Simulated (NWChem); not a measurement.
System meant: C$_{2}$H$_{2}$N$_{3}$, doublet; SMILES N1=CN=C[N]1

The following NWChem deck was run.

```
start job
memory heap 200 mb stack 900 mb global 1100 mb
geometry units angstroms noautoz
  C      0.310542    -1.039451     0.000000
  N      1.190955    -0.047773     0.000000
  C      0.392891     1.011791     0.000000
  N     -0.979241     0.675381     0.000000
  N     -1.030547    -0.593336     0.000000
  H      0.561756    -2.101832     0.000000
  H      0.729205     2.050329     0.000000
end
basis spherical
  * library def2-svp
end
dft
  odft
  mult 3
  xc pbe0
  iterations 150
  mulliken
end
task dft energy
```

End of the output:

```
 Summary of "ao basis" -> "" (spherical)
 ------------------------------------------------------------------------------
       Tag                 Description            Shells   Functions and Types
 ---------------- ------------------------------  ------  ---------------------
 *                          def2-svp                  on all atoms

                                 NWChem DFT Module
                                 -----------------

 Summary of "ao basis" -> "ao basis" (spherical)
 ------------------------------------------------------------------------------
       Tag                 Description            Shells   Functions and Types
 ---------------- ------------------------------  ------  ---------------------
 C                          def2-svp                 6       14   3s2p1d
 N                          def2-svp                 6       14   3s2p1d
 H                          def2-svp                 3        5   2s1p

 Summary of "ao basis" -> "ao basis" (spherical)
 ------------------------------------------------------------------------------
       Tag                 Description            Shells   Functions and Types
 ---------------- ------------------------------  ------  ---------------------
 C                          def2-svp                 6       14   3s2p1d
 N                          def2-svp                 6       14   3s2p1d
 H                          def2-svp                 3        5   2s1p

      Symmetry analysis of basis
      --------------------------

        a'         58
        a"         22

  number of electrons :                   35
  multiplicity        :                    3
 ------------------------------------------------------------------------
  no. of electrons and multiplicity not compatible                  35
 ------------------------------------------------------------------------
 ------------------------------------------------------------------------
  current input line :
    22: task dft energy
 ------------------------------------------------------------------------
 ------------------------------------------------------------------------
 There is an error in the input file
 ------------------------------------------------------------------------
 For more information see the NWChem manual at https://nwchemgit.github.io

0: no. of electrons and multiplicity not compatible:Received an Error in Communication
```

Task: Find the fault in this run and fix the input.

Result: The input was rejected before any calculation. Cause: the multiplicity doesn't fit the number of electrons (an even count wants an odd multiplicity, and the reverse). This input runs:
```
start job
memory heap 200 mb stack 900 mb global 1100 mb
geometry units angstroms noautoz
  C      0.310542    -1.039451     0.000000
  N      1.190955    -0.047773     0.000000
  C      0.392891     1.011791     0.000000
  N     -0.979241     0.675381     0.000000
  N     -1.030547    -0.593336     0.000000
  H      0.561756    -2.101832     0.000000
  H      0.729205     2.050329     0.000000
end
basis spherical
  * library def2-svp
end
dft
  odft
  mult 2
  xc pbe0
  iterations 150
  mulliken
end
task dft energy
```
It converges to -241.11359 Ha (PBE0/def2-SVP, spin-unrestricted).
